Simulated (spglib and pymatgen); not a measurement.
ZrCuSiP: tetragonal, a = 3.5935 Å, b = 3.5935 Å, c = 9.5264 Å, α = 90.00°, β = 90.00°, γ = 90.00°.

Give the spacings of the planes (223) and (2 -1 -1) and the angle between them.

d(223) = 1.180 Å, d(2 -1 -1) = 1.585 Å, angle between normals 76.8°; both lie in the zone [1 8 -6].

Give the spacings of the planes (011) and (0 1 -1) and the angle between them.

d(011) = 3.362 Å, d(0 1 -1) = 3.362 Å, angle between normals 41.3°; both lie in the zone [-1 0 0].

Compute d for (113) and (331) and their interplanar angle.

d(113) = 1.984 Å, d(331) = 0.844 Å, angle between normals 33.6°; both lie in the zone [-1 1 0].

The structure is the DFT-relaxed one (GGA, GGA+U or r2SCAN) of Materials Project entry mp-20588. Worked out with spglib and pymatgen to 0.01 Å.
